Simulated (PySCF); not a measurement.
Gas-phase reaction: 3 SnH2Cl2 ⇌ 2 SnCl3 + 2 H2 + SnH2

Method: PySCF energies plus ideal-gas RRHO corrections (1 bar). † marks an energy on the PBE0/def2-TZVP geometry and frequencies; other levels use their own. Open shells (unrestricted): SnCl3 (multiplicity 2); the rest are closed-shell singlets. Sn: scalar-relativistic def2 core potential, no spin-orbit coupling. SnH2Cl2, SnCl3, SnH2: computed as isolated molecules; such fragments, hydroxides, amides, oligomers or adducts are transient or little studied in the gas. The harmonic model lacks anharmonicity and excited electronic states, which grow with temperature; levels with a mode under 35 cm⁻¹ are left out. Soft modes under 120 cm⁻¹ make the harmonic entropy rough for SnH2Cl2, SnCl3.

```tsv
level	ΔE electronic, kJ	ΔH°(298 K), kJ	ΔS°(298 K), J/K	ΔG°(1400 K), kJ
BLYP/def2-TZVP†	152	138	249	-216
M06-2X/def2-TZVP†	229	214	249	-140
PBE/def2-SVP	208	195	254	-164
PBE0/def2-QZVP†	254	239	249	-115
LDA/def2-TZVP†	291	277	249	-77
```
ΔH° is lowest at BLYP/def2-TZVP† and highest at LDA/def2-TZVP†. No reference value is set beside these.
